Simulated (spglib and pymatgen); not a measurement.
Space group Pnma (No. 62); a = 11.4113 Å, b = 6.7915 Å, c = 5.2504 Å, α = β = γ = 90.00°

```tsv
atom	site	symmetry	x	y	z
Ca	4c	.m.	0.2205	0.2500	0.5074
Ca	4a	-1	0.0000	0.0000	0.0000
Ge	4c	.m.	0.4040	0.2500	0.0696
O	4c	.m.	0.0462	0.2500	0.2876
O	8d	1	0.3363	0.0437	0.2161
O	4c	.m.	0.0928	0.7500	0.2365
```

Q: List all atoms of the conventional cell.

A: 28 atoms, in fractional coordinates:

| atom | x | y | z |
|---|---|---|---|
| Ca | 0.2205 | 0.2500 | 0.5074 |
| Ca | 0.2795 | 0.7500 | 0.0074 |
| Ca | 0.7205 | 0.2500 | 0.9926 |
| Ca | 0.7795 | 0.7500 | 0.4926 |
| Ca | 0.0000 | 0.0000 | 0.0000 |
| Ca | 0.0000 | 0.5000 | 0.0000 |
| Ca | 0.5000 | 0.0000 | 0.5000 |
| Ca | 0.5000 | 0.5000 | 0.5000 |
| Ge | 0.0960 | 0.7500 | 0.5696 |
| Ge | 0.4040 | 0.2500 | 0.0696 |
| Ge | 0.5960 | 0.7500 | 0.9304 |
| Ge | 0.9040 | 0.2500 | 0.4304 |
| O | 0.0462 | 0.2500 | 0.2876 |
| O | 0.4538 | 0.7500 | 0.7876 |
| O | 0.5462 | 0.2500 | 0.2124 |
| O | 0.9538 | 0.7500 | 0.7124 |
| O | 0.1637 | 0.5437 | 0.7161 |
| O | 0.1637 | 0.9563 | 0.7161 |
| O | 0.3363 | 0.0437 | 0.2161 |
| O | 0.3363 | 0.4563 | 0.2161 |
| O | 0.6637 | 0.5437 | 0.7839 |
| O | 0.6637 | 0.9563 | 0.7839 |
| O | 0.8363 | 0.0437 | 0.2839 |
| O | 0.8363 | 0.4563 | 0.2839 |
| O | 0.0928 | 0.7500 | 0.2365 |
| O | 0.4072 | 0.2500 | 0.7365 |
| O | 0.5928 | 0.7500 | 0.2635 |
| O | 0.9072 | 0.2500 | 0.7635 |

Coordinates from mp-560647 of the Materials Project (computed, not measured). By spglib and pymatgen, symprec 0.01 Å.
